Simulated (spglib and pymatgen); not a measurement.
**SrMo2Se2O11 in P-1**

Space group P-1 (No. 2); a = 8.102 Å, b = 8.277 Å, c = 8.965 Å, α = 83.05°, β = 65.59°, γ = 67.29°

```tsv
atom	site	symmetry	x	y	z
Sr	2i	1	0.5695	0.2263	0.4758
Mo	2i	1	0.2760	0.6205	0.1945
Mo	2i	1	0.2814	0.0311	0.9514
Se	2i	1	0.7508	0.5510	0.1446
Se	2i	1	0.2389	0.2222	0.3127
O	2i	1	0.0549	0.6095	0.2207
O	2i	1	0.2371	0.7107	0.3789
O	2i	1	0.2704	0.8279	0.0755
O	2i	1	0.3598	0.3675	0.2845
O	2i	1	0.5969	0.5215	0.0633
O	2i	1	0.0577	0.1893	0.0695
O	2i	1	0.7460	0.0356	0.2119
O	2i	1	0.3761	0.2215	0.8069
O	2i	1	0.3972	0.0927	0.1268
O	2i	1	0.6671	0.4850	0.3371
O	2i	1	0.3183	0.0982	0.4502
```

### Question
Expand the sites to the full conventional cell.

### Answer
32 atoms, in fractional coordinates:

```csv
atom,x,y,z
Sr,0.4305,0.7737,0.5242
Sr,0.5695,0.2263,0.4758
Mo,0.2760,0.6205,0.1945
Mo,0.7240,0.3795,0.8055
Mo,0.2814,0.0311,0.9514
Mo,0.7186,0.9689,0.0486
Se,0.2492,0.4490,0.8554
Se,0.7508,0.5510,0.1446
Se,0.2389,0.2222,0.3127
Se,0.7611,0.7778,0.6873
O,0.0549,0.6095,0.2207
O,0.9451,0.3905,0.7793
O,0.2371,0.7107,0.3789
O,0.7629,0.2893,0.6211
O,0.2704,0.8279,0.0755
O,0.7296,0.1721,0.9245
O,0.3598,0.3675,0.2845
O,0.6402,0.6325,0.7155
O,0.4031,0.4785,0.9367
O,0.5969,0.5215,0.0633
O,0.0577,0.1893,0.0695
O,0.9423,0.8107,0.9305
O,0.2540,0.9644,0.7881
O,0.7460,0.0356,0.2119
O,0.3761,0.2215,0.8069
O,0.6239,0.7785,0.1931
O,0.3972,0.0927,0.1268
O,0.6028,0.9073,0.8732
O,0.3329,0.5150,0.6629
O,0.6671,0.4850,0.3371
O,0.3183,0.0982,0.4502
O,0.6817,0.9018,0.5498
```

Structure: Materials Project mp-1200408, relaxed with DFT. Worked out with spglib and pymatgen to 0.01 Å.
